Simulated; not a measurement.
Unnamed-code run on WC (P3m1, 2 atoms in the cell): self-consistent single point.

Computed with LDA (PW92), harder PAW files (source: dft) made with PBE (plane waves; the unnamed code).

The change in words: lattice scaled by 0.98; basis.ecutwfc: 420 eV → 985 eV; hamiltonian.pseudopotentials: {kind: paw} (the program's default PAW files) → {kind: paw, source: dft}. Reference geometry:
```
CELL_PARAMETERS angstrom
      1.46227    -2.53274     0.00000
      1.46227     2.53274     0.00000
      0.00000     0.00000     2.85420
ATOMIC_POSITIONS crystal
  W  0.00000 0.00000 0.01752
  C  0.33333 0.66667 0.50000
```

Reference input (self-consistent single point, DFT, LDA (PW92), plane waves, PAW files made with PBE): basis.ecutwfc = 420 eV; kpoints.mp_grid.grid = 13 13 12; hamiltonian.xc = lda; hamiltonian.pseudopotentials = {kind: paw} (the program's default PAW files); scf.occupations.method = gaussian; scf.occupations.width = 0.1 eV. This run's input differs from it in these lines:

Input for the unnamed code:
```diff
@@ -2,5 +2,5 @@
   lattice:
-    - [1.462275, -2.532735, 0.000000]
-    - [1.462275, 2.532735, 0.000000]
-    - [0.000000, 0.000000, 2.854200]
+    - [1.433030, -2.482080, 0.000000]
+    - [1.433030, 2.482080, 0.000000]
+    - [0.000000, 0.000000, 2.797116]
   atoms:
@@ -9,3 +9,3 @@
 basis:
-  ecutwfc: 420.0
+  ecutwfc: 985.0
 kpoints:
@@ -14,3 +14,3 @@
   xc: lda
-  pseudopotentials: { paw: { folder: ./paw }, kind: paw }
+  pseudopotentials: { kind: paw, source: dft }
 scf:
```

The program printed (abridged):

```
SCF iter   1: F=—  HF=-17869.713290 eV  |F-HF|=—  |Δ(HF+E_count)|=         —  Δρ=1.39e-1  dr2=4.94e0  ethr=3.10e-3  ⟨swp⟩=5.9  Hψ=22226  notcnv=0
all-band conjugate gradients solve this SCF's bands
preconditioner: auto → none
SCF iter   2: F=—  HF=-17869.033461 eV  |F-HF|=—  |Δ(HF+E_count)|=   6.80e-1  Δρ=9.55e-2  dr2=2.35e0  ethr=3.10e-3  ⟨swp⟩=2.6  Hψ=7159  notcnv=0
   [... lines left out ...]
SCF iter   5: F=—  HF=-17868.419137 eV  |F-HF|=—  |Δ(HF+E_count)|=   5.62e-4  Δρ=1.18e-3  dr2=7.28e-5  ethr=5.32e-6  ⟨swp⟩=2.0  Hψ=7810  notcnv=0
SCF iter   6: F=—  HF=-17868.419161 eV  |F-HF|=—  |Δ(HF+E_count)|=   2.31e-5  Δρ=2.39e-4  dr2=5.23e-6  ethr=2.27e-7  ⟨swp⟩=2.5  Hψ=5319  notcnv=0
SCF iter   7: F=—  HF=-17868.419161 eV  |F-HF|=—  |Δ(HF+E_count)|=   1.87e-8  Δρ=3.64e-5  dr2=2.18e-7  ethr=1.63e-8  ⟨swp⟩=2.0  Hψ=7370  notcnv=0
SCF iter   8: F=-17868.419161 eV  HF=-17868.419161 eV  |F-HF|=5.11e-9  |Δ(HF+E_count)|=   6.86e-8  Δρ=7.33e-6  dr2=6.88e-9  ethr=3.13e-10  ⟨swp⟩=8.0  Hψ=22225  notcnv=0
SCF 1 converged in 8 iterations: F = -17868.419161 eV  dr2 = 6.88e-9
Free energy (F): -17868.419161 eV
Internal energy: -17868.417955 eV  (E = F + TS)
E sigma→0 (E₀):  -17868.418558 eV
Entropy (-TS):   -0.001206 eV (-0.603 meV/atom)
Fermi energy:    25.356365 eV
--- Forces (eV/Å), atoms counted from 1 ---
  atom   1  W     -0.00000000    -0.00000000    -0.79587271
  atom   2  C     -0.00000000    -0.00000000     0.79583125
--- Stress (GPa, compression-positive) ---
        8.272708       0.000000      -0.000000
        0.000000       8.272708      -0.000000
       -0.000000      -0.000000       8.606561
  P = ⅓ Tr σ = 8.3840 GPa (83.840 kbar)
  The stress holds the Pulay correction. Without it, at fixed plane waves, as pw.x and ABINIT print it: P = 8.3564 GPa
```

The run converged in 8 iterations. Against the reference run the pressure goes from -16.11 to 8.38 GPa and the largest force goes from 0.607 to 0.796 eV/Å.

The starting cell has typed, rounded lattice constants, without a prior relaxation at this level. Its lattice was rescaled by up to half a per cent. One atom was moved a little off its site on purpose. For this run, on top of that: lattice scaled by 0.98. Spin polarisation is off. The unnamed code's pressure includes its estimate of the finite-basis (Pulay) stress.
